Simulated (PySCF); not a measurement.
C2H9Cl2NSi2 (SMILES N[SiH2]CC[SiH](Cl)Cl), singlet, at a GFN2-xTB geometry, with bond 13-6 at 2.4 times its length; CASSCF(2,3)/STO-3G (PySCF).

Input for PySCF:
```python
from pyscf import gto, scf, mcscf
import numpy

mol = gto.M(
    atom='''
Si    1.707258    0.219190    0.301785
Cl    1.544952    2.143418   -0.296791
Cl    2.135845   -0.925528   -1.306885
C     0.055854   -0.344557    1.064350
C    -1.127951   -0.226851    0.099396
Si   -2.755475   -0.789228    0.901371
N    -3.940102   -0.737106   -0.346316
H     2.825217    0.132027    1.232829
H     0.140494   -1.380373    1.396812
H    -0.153482    0.244309    1.959038
H    -0.930960   -0.826827   -0.789796
H    -1.212960    0.807864   -0.237731
H    -2.603401   -4.147569    1.925307
H    -3.012405    0.067136    2.074462
H    -4.874355   -1.049892   -0.141110
H    -3.974651    0.058897   -0.962487
''',
    basis='sto-3g',
    charge=0,
    spin=0,
    verbose=4,
)

mf = scf.RHF(mol)
mf.kernel()
mc = mcscf.CASSCF(mf, 3, 2)
mc.fix_spin_(ss=0.0)
mc = mc.newton()
mc.kernel()
occ = numpy.linalg.eigvalsh(mc.fcisolver.make_rdm1(mc.ci, mc.ncas, mc.nelecas))[::-1]
ss = mc.fcisolver.spin_square(mc.ci, mc.ncas, mc.nelecas)[0]
print('natural occupations', occ.round(4), ' <S^2>', round(ss, 4))
```

Output, abridged:

```
PySCF version 2.14.0

[INPUT] verbose = 4
[INPUT] num. atoms = 16
[INPUT] num. electrons = 90
[INPUT] charge = 0
[INPUT] spin (= nelec alpha-beta = 2S) = 0
[INPUT] symmetry False subgroup None
[INPUT] Mole.unit = angstrom
[INPUT] Symbol           X                Y                Z      unit          X                Y                Z       unit  Magmom
[INPUT]  1 Si     1.707258000000   0.219190000000   0.301785000000 AA    3.226250043973   0.414209069243   0.570290998502 Bohr   0.0
[INPUT]  2 Cl     1.544952000000   2.143418000000  -0.296791000000 AA    2.919536155599   4.050472990463  -0.560853706236 Bohr   0.0
[INPUT]  3 Cl     2.135845000000  -0.925528000000  -1.306885000000 AA    4.036162094522  -1.748994440616  -2.469654726302 Bohr   0.0
[INPUT]  4 C      0.055854000000  -0.344557000000   1.064350000000 AA    0.105548762961  -0.651118364302   2.011330000681 Bohr   0.0
[INPUT]  5 C     -1.127951000000  -0.226851000000   0.099396000000 AA   -2.131518471929  -0.428686261084   0.187831217877 Bohr   0.0
[INPUT]  6 Si    -2.755475000000  -0.789228000000   0.901371000000 AA   -5.207093093086  -1.491424769838   1.703344326625 Bohr   0.0
[INPUT]  7 N     -3.940102000000  -0.737106000000  -0.346316000000 AA   -7.445713682851  -1.392928464774  -0.654442392555 Bohr   0.0
[INPUT]  8 H      2.825217000000   0.132027000000   1.232829000000 AA    5.338886372465   0.249494871048   2.329709168421 Bohr   0.0
[INPUT]  9 H      0.140494000000  -1.380373000000   1.396812000000 AA    0.265495182145  -2.608526919744   2.639592127506 Bohr   0.0
[INPUT] 10 H     -0.153482000000   0.244309000000   1.959038000000 AA   -0.290038945050   0.461677099766   3.702045287616 Bohr   0.0
[INPUT] 11 H     -0.930960000000  -0.826827000000  -0.789796000000 AA   -1.759259432925  -1.562476582396  -1.492498134277 Bohr   0.0
[INPUT] 12 H     -1.212960000000   0.807864000000  -0.237731000000 AA   -2.292162200052   1.526641705896  -0.449246481319 Bohr   0.0
[INPUT] 13 H     -2.603401000000  -4.147569000000   1.925307000000 AA   -4.919714882419  -7.837769492736   3.638302935708 Bohr   0.0
[INPUT] 14 H     -3.012405000000   0.067136000000   2.074462000000 AA   -5.692620426270   0.126868653099   3.920165035817 Bohr   0.0
[INPUT] 15 H     -4.874355000000  -1.049892000000  -0.141110000000 AA   -9.211195983904  -1.984008340372  -0.266659253437 Bohr   0.0
[INPUT] 16 H     -3.974651000000   0.058897000000  -0.962487000000 AA   -7.511001830729   0.111299199559  -1.818836828454 Bohr   0.0

nuclear repulsion = 596.586158578507
number of shells = 38
number of NR pGTOs = 180
number of NR cGTOs = 60
basis = sto-3g
ecp = {}

******** <class 'pyscf.scf.hf.RHF'> ********
method = RHF
initial guess = minao
damping factor = 0
level_shift factor = 0
DIIS = <class 'pyscf.scf.diis.CDIIS'>
diis_start_cycle = 1
diis_space = 8
diis_damp = 0
SCF conv_tol = 1e-09
SCF conv_tol_grad = None
SCF max_cycles = 50
direct_scf = True
direct_scf_tol = 1e-13
Set gradient conv threshold to 3.16228e-05
Initial guess from minao.
init E= -1613.87328682308
  HOMO = -0.171310573311344  LUMO = -0.0739987950660256  gap/eV = 2.64799
cycle= 1 E= -1613.75389603404  delta_E= 0.119  |g|= 0.456  |ddm|= 4.67
  HOMO = -0.0561103288069785  LUMO = 0.12662749738187  gap/eV = 4.97255
cycle= 2 E= -1613.67302460996  delta_E= 0.0809  |g|= 0.442  |ddm|= 3.05
  HOMO = -0.107427502224232  LUMO = 0.0439192624200538  gap/eV = 4.11836
cycle= 3 E= -1613.90124877301  delta_E= -0.228  |g|= 0.221  |ddm|= 2.58
  HOMO = -0.0991853182196413  LUMO = 0.0494208701065737  gap/eV = 4.04378
cycle= 4 E= -1613.95792272982  delta_E= -0.0567  |g|= 0.0473  |ddm|= 0.746
  HOMO = -0.133483158297076  LUMO = 0.0752508860002817  gap/eV = 5.67994
cycle= 5 E= -1613.95991665481  delta_E= -0.00199  |g|= 0.0116  |ddm|= 0.13
  HOMO = -0.129029042571908  LUMO = 0.0708655248060784  gap/eV = 5.43941
cycle= 6 E= -1613.96000867035  delta_E= -9.2e-05  |g|= 0.00409  |ddm|= 0.0226
  HOMO = -0.128092519683344  LUMO = 0.0706267935916123  gap/eV = 5.40743
cycle= 7 E= -1613.96002050081  delta_E= -1.18e-05  |g|= 0.00126  |ddm|= 0.00833
  HOMO = -0.12822061248254  LUMO = 0.071021499158857  gap/eV = 5.42165
cycle= 8 E= -1613.96002176893  delta_E= -1.27e-06  |g|= 9.05e-05  |ddm|= 0.00363
  HOMO = -0.128189784702837  LUMO = 0.0709969608170412  gap/eV = 5.42015
cycle= 9 E= -1613.96002177468  delta_E= -5.75e-09  |g|= 2.21e-05  |ddm|= 0.000226
  HOMO = -0.12817796968461  LUMO = 0.0709886064132051  gap/eV = 5.41960
cycle= 10 E= -1613.96002177516  delta_E= -4.77e-10  |g|= 6.61e-06  |ddm|= 7.2e-05
  HOMO = -0.128177570810955  LUMO = 0.0709895772796988  gap/eV = 5.41961
Extra cycle  E= -1613.96002177521  delta_E= -4.82e-11  |g|= 3.18e-06  |ddm|= 1.9e-05
converged SCF energy = -1613.96002177521

******** <class 'pyscf.mcscf.newton_casscf.CASSCF'> ********
CAS (1e+1e, 3o), ncore = 44, nvir = 13
max_cycle_macro = 50
max_cycle_micro = 10
conv_tol = 1e-07
conv_tol_grad = None
orbital rotation max_stepsize = 0.03
augmented hessian ah_max_cycle = 30
augmented hessian ah_conv_tol = 1e-12
augmented hessian ah_linear dependence = 1e-14
augmented hessian ah_level shift = 1e-08
augmented hessian ah_start_tol = 500
augmented hessian ah_start_cycle = 3
augmented hessian ah_grad_trust_region = 3
kf_trust_region = 3
kf_interval = 5
natorb = False
canonicalization = True
internal_rotation = False
******** <class 'pyscf.fci.addons.SpinPenaltyFCISolver'> ********
max. cycles = 50
conv_tol = 1e-08
davidson only = True
linear dependence = 1e-12
level shift = 0.001
max iter space = 12
nroots = 1
pspace_size = 400
spin = None

WARN: SO-CASSCF (Second order CASSCF) is an experimental feature. Its performance is bad for large systems.

CASCI E = -1614.1435653866  dE = -1614.1436  S^2 = 0.0000000
Set conv_tol_grad to 0.000316228
macro 1 (21 JK  12 micro), CASSCF E = -1614.14948503421  dE = -0.00592  |grad|=0.00145  S^2 = 0.0000000
macro 2 (8 JK  3 micro), CASSCF E = -1614.14948727612  dE = -2.242e-06  |grad|=7.08e-05  S^2 = 0.0000000
macro 3 (1 JK  0 micro), CASSCF E = -1614.14948727613  dE = -1.16e-11  |grad|=2.03e-05  S^2 = 0.0000000
newton CASSCF converged in 3 macro (11 KF 19 Hx) steps
CASSCF canonicalization
Density matrix diagonal elements [1.13980448e+00 8.60183436e-01 1.20886719e-05]
CASSCF energy = -1614.14948727613
CASCI E = -1614.14948727613  E(CI) = -0.907246038151698  S^2 = 0.0000000
natural occupations [1.1422 0.8578 0.    ]  <S^2> 0.0
```
